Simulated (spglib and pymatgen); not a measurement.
Simulated powder pattern, Cu Kα, λ = 1.54184 Å (kinematic, ideal powder, no thermal factors, no anomalous dispersion; the 14 strongest lines at most, above 1 %, up to 2θ = 90°):

| 2θ (°) | I/Imax (%) |
|---|---|
| 36.60 | 1.1 |
| 38.14 | 1.9 |
| 43.13 | 100 |
| 44.91 | 54 |
| 46.85 | 5.7 |
| 50.16 | 1.3 |
| 57.45 | 3.5 |
| 59.80 | 7.5 |
| 65.39 | 15 |
| 75.75 | 3.4 |
| 77.81 | 13 |
| 81.59 | 25 |
| 84.24 | 1.7 |
| 87.65 | 1.7 |

Task: Which structure gives this pattern?
A) MoN, P6₃/mmc (No. 194), a = b = 2.8705 Å, c = 5.7067 Å, α = β = 90.00°, γ = 120.00°
B) Fe8N, I4/mmm (No. 139), a = b = 5.7084 Å, c = 6.1859 Å, α = β = γ = 90.00°
C) FeCo, Pm-3m (No. 221), a = b = c = 2.8390 Å, α = β = γ = 90.00°
D) VN, P-6m2 (No. 187), a = b = 2.7339 Å, c = 2.6414 Å, α = β = 90.00°, γ = 120.00°

Result: B, Fe8N, I4/mmm (No. 139), a = b = 5.7084 Å, c = 6.1859 Å, α = β = γ = 90.00°

Other candidates: MoN, DFT-relaxed, Materials Project mp-1065394; FeCo, DFT-relaxed, Materials Project mp-2090; VN, DFT-relaxed, Materials Project mp-1018027.

Structure: Materials Project mp-555, relaxed with DFT. Analysis: spglib and pymatgen, 0.01 Å.
